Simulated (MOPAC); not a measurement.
A run for MOPAC: PM6 on CHF3 (SMILES FC(F)F), a point of a bond scan (R = 2.010 Å).

```
PM6 1SCF PRECISE CHARGE=0 THREADS=1
CHF3

F      1.66756957 1    -0.89172029 1    -0.32294416 1
C      0.00642121 1     0.02741019 1     0.33826931 1
F     -1.05857462 1    -0.68586080 1    -0.05315646 1
F     -0.06256475 1     1.24010295 1    -0.22812539 1
H      0.02704591 1     0.11545069 1     1.42477780 1
```

Program output:

```
*******************************************************************************
 **                                                                           **
 **                              MOPAC v23.2.5                                **
 **                                                                           **
 *******************************************************************************
 ** MOPAC's Digital Object Identifier: https://doi.org/10.5281/zenodo.6511958 **
 **                                                                           **
 ** Please cite the open-source release paper for use of this MOPAC version:  **
 ** J. E. Moussa and J. J. P. Stewart (2026)                                  **
 ** MOPAC: An open-source semiempirical molecular orbital program             **
 ** J. Open Source Softw., 11(119), 8025, https://doi.org/10.21105/joss.08025 **
 *******************************************************************************

                              PM6 CALCULATION RESULTS

 *******************************************************************************
 *  PM6        - The PM6 Hamiltonian to be used
 *
 *
 *
 *                 CHARGE ON SYSTEM = 0
 *
 *
 *
 *  PRECISE    - TIGHTER CRITERIA TO BE USED
 *  1SCF       - DO 1 SCF AND THEN STOP
 *  THREADS=1  - MULTI-THREADING NOT USED
 *  T=         - A TIME OF 172800.0 SECONDS REQUESTED
 *  DUMP=N     - RESTART FILE WRITTEN EVERY 7200.0 SECONDS REQUESTED
 *******************************************************************************
PM6 1SCF PRECISE CHARGE=0 THREADS=1
 CHF3

   ATOM   CHEMICAL          X               Y               Z
  NUMBER   SYMBOL      (ANGSTROMS)     (ANGSTROMS)     (ANGSTROMS)

     1       F          1.66756957  *  -0.89172029  *  -0.32294416  *
     2       C          0.00642121  *   0.02741019  *   0.33826931  *
     3       F         -1.05857462  *  -0.68586080  *  -0.05315646  *
     4       F         -0.06256475  *   1.24010295  *  -0.22812539  *
     5       H          0.02704591  *   0.11545069  *   1.42477780  *



          CARTESIAN COORDINATES

    NO.       ATOM           X           Y           Z

     1         F          1.6676     -0.8917     -0.3229
     2         C          0.0064      0.0274      0.3383
     3         F         -1.0586     -0.6859     -0.0532
     4         F         -0.0626      1.2401     -0.2281
     5         H          0.0270      0.1155      1.4248

 General Reference for PM6:
 "Optimization of Parameters for Semiempirical Methods V: Modification of NDDO Approximations
 and Application to 70 Elements", J. J. P. Stewart, J. Mol. Mod., 13, 1173-1213 (2007)
 URL: https://link.springer.com/article/10.1007/s00894-007-0233-4

           Empirical Formula: C H F3  =     5 atoms



      MOLECULAR POINT GROUP   :   Cs


      RHF CALCULATION, NO. OF DOUBLY OCCUPIED LEVELS = 13


 -------------------------------------------------------------------------------
 PM6 1SCF PRECISE CHARGE=0 THREADS=1
 CHF3



     1SCF WAS SPECIFIED, SO BFGS WAS NOT USED
     SCF FIELD WAS ACHIEVED


                              PM6 CALCULATION
                                                       MOPAC v23.2.5 Linux




          FINAL HEAT OF FORMATION =        -79.96959 KCAL/MOL =    -334.59275 KJ/MOL


          COSMO AREA              =         86.54 SQUARE ANGSTROMS
          COSMO VOLUME            =         67.31 CUBIC ANGSTROMS

          IONIZATION POTENTIAL    =         12.039480 EV
          HOMO LUMO ENERGIES (EV) =        -12.039 -2.113
          NO. OF FILLED LEVELS    =         13
          MOLECULAR WEIGHT        =         70.0141         POINT GROUP:  Cs

          MOLECULAR DIMENSIONS (Angstroms)

            Atom       Atom       Distance
            F     4    F     1     2.74719
            F     3    H     5     2.00121
            F     1    F     3     1.60666


          SCF CALCULATIONS        =          1





   ATOM   CHEMICAL          X               Y               Z
  NUMBER   SYMBOL      (ANGSTROMS)     (ANGSTROMS)     (ANGSTROMS)

     1       F          1.66756957  *  -0.89172029  *  -0.32294416  *
     2       C          0.00642121  *   0.02741019  *   0.33826931  *
     3       F         -1.05857462  *  -0.68586080  *  -0.05315646  *
     4       F         -0.06256475  *   1.24010295  *  -0.22812539  *
     5       H          0.02704591  *   0.11545069  *   1.42477780  *

                             CARTESIAN COORDINATES

   1    F        1.667569570    -0.891720290    -0.322944160
   2    C        0.006421210     0.027410190     0.338269310
   3    F       -1.058574620    -0.685860800    -0.053156460
   4    F       -0.062564750     1.240102950    -0.228125390
   5    H        0.027045910     0.115450690     1.424777800


           Empirical Formula: C H F3  =     5 atoms



      MOLECULAR POINT GROUP   :   Cs


                  EIGENVALUES
 -43.47741 -43.42022 -38.60681 -25.18428 -19.58089 -19.10492 -18.61033 -17.49489
 -16.78907 -15.74073 -14.68891 -14.66003 -12.03948  -2.11320   1.33642   1.71177
   3.22425


              NET ATOMIC CHARGES AND DIPOLE CONTRIBUTIONS

  ATOM NO.   TYPE          CHARGE      No. of ELECS.   s-Pop       p-Pop
    1          F          -0.332912        7.3329     1.99843     5.33448
    2          C           0.423007        3.5770     1.24095     2.33604
    3          F          -0.130216        7.1302     1.97088     5.15934
    4          F          -0.130217        7.1302     1.97088     5.15934
    5          H           0.170338        0.8297     0.82966
 DIPOLE           X         Y         Z       TOTAL
 POINT-CHG.    -1.930     1.229     2.545     3.423
 HYBRID        -0.074     0.010    -0.307     0.316
 SUM           -2.004     1.240     2.239     3.250


          ATOMIC ORBITAL ELECTRON POPULATIONS

     Atom    s        px        py        pz
    1  F   1.99843   1.53534   1.85882   1.94033
    2  C   1.24095   0.70567   0.72279   0.90758
    3  F   1.97088   1.45882   1.76977   1.93075
    4  F   1.97088   1.95033   1.33878   1.87023
    5  H   0.82966

 **********************
 *                    *
 * JOB ENDED NORMALLY *
 *                    *
 **********************




 == MOPAC DONE ==
```

The run finished.

Cost: roughly 0.020 core-seconds.
